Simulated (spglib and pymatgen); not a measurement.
**Sr3YbRhO6 in R-3c**

```cif
data_O36Rh6Sr18Yb6
_chemical_formula_sum 'Sr18 Yb6 Rh6 O36'
_space_group_name_H-M_alt 'R-3c :H'
_space_group_IT_number 167
_space_group_name_Hall '-R 3 2"c'
_cell_length_a 9.81206
_cell_length_b 9.81206
_cell_length_c 11.41871
_cell_angle_alpha 90.000
_cell_angle_beta 90.000
_cell_angle_gamma 120.000
loop_
_atom_site_label
_atom_site_type_symbol
_atom_site_symmetry_multiplicity
_atom_site_Wyckoff_symbol
_atom_site_fract_x
_atom_site_fract_y
_atom_site_fract_z
_atom_site_occupancy
Sr1 Sr 18 e 0.36484 0.36484 0.75000 1
Yb1 Yb 6 a 0.00000 0.00000 0.25000 1
Rh1 Rh 6 b 0.00000 0.00000 0.00000 1
O1 O 36 f 0.17929 0.02367 0.10715 1
```

How many optical modes are there at Γ, of which symmetry, and which show in IR and Raman spectra?

Point group -3m, 22 atoms in the primitive cell, 66 modes. Γ = 4A1g + 6A2g + 10Eg + 5A1u + 7A2u + 12Eu. Acoustic: A2u + Eu. IR active: 6A2u + 11Eu. Raman active: 4A1g + 10Eg. Silent: 6A2g + 5A1u. (Labels as in phonopy's character tables, standard setting.)

Coordinates from mp-18134 of the Materials Project (computed, not measured). By spglib and pymatgen, symprec 0.01 Å.
